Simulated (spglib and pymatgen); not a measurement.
## La$_{2}$Ti$_{2}$O$_{7}$: one structure

```cif
data_La8O28Ti8
_chemical_formula_sum 'La8 Ti8 O28'
_space_group_name_H-M_alt 'Cmc21'
_space_group_IT_number 36
_space_group_name_Hall 'C 2c -2'
_cell_length_a 3.91372
_cell_length_b 25.59729
_cell_length_c 5.56972
_cell_angle_alpha 90.000
_cell_angle_beta 90.000
_cell_angle_gamma 90.000
loop_
_atom_site_label
_atom_site_type_symbol
_atom_site_symmetry_multiplicity
_atom_site_Wyckoff_symbol
_atom_site_fract_x
_atom_site_fract_y
_atom_site_fract_z
_atom_site_occupancy
La1 La 4 a 0.00000 0.29760 0.16220 1
La2 La 4 a 0.00000 0.55280 0.24450 1
Ti1 Ti 4 a 0.00000 0.16270 0.20350 1
Ti2 Ti 4 a 0.00000 0.06030 0.74100 1
O1 O 4 a 0.00000 0.21960 0.41850 1
O2 O 4 a 0.00000 0.11690 0.55060 1
O3 O 4 a 0.00000 0.65340 0.24320 1
O4 O 4 a 0.00000 0.45060 0.26860 1
O5 O 4 a 0.00000 0.01100 0.47620 1
O6 O 4 a 0.00000 0.09210 0.05960 1
O7 O 4 a 0.00000 0.20240 0.93640 1
```

Question: Compute the powder pattern for Cu Kα radiation (λ = 1.54184 Å).

Answer: Simulated powder pattern, Cu Kα, λ = 1.54184 Å (kinematic, ideal powder, no thermal factors, no anomalous dispersion; the 30 strongest lines at most, above 1 %, up to 2θ = 90°):

```tsv
2θ (°)	I/Imax (%)	hkl
13.84	9.4	(040)
21.15	45	(041)
22.99	8.8	(110)
26.31	9.3	(061)
27.88	46	(080)
28.08	28	(111)
28.71	12	(150)
29.80	100	(131)
32.14	36	(002)
32.27	29	(081)
32.91	9.4	(022)
32.99	46	(151)
33.54	22	(170)
39.89	20	(112)
42.51	17	(191)
43.06	26	(082)
43.63	20	(152)
46.40	33	(200)
47.14	20	(172)
48.29	13	(0 10 2)
48.35	18	(1 11 1)
51.52	13	(241)+(192)
54.85	8.8	(113)
55.01	13	(280)
55.86	9.7	(133)
57.57	13	(202)
57.64	11	(281)
57.85	12	(153)
61.58	8.9	(1 15 1)
65.15	14	(282)
```

Coordinates from mp-8154 of the Materials Project (computed, not measured). (spglib and pymatgen; tolerance 0.01 Å.)
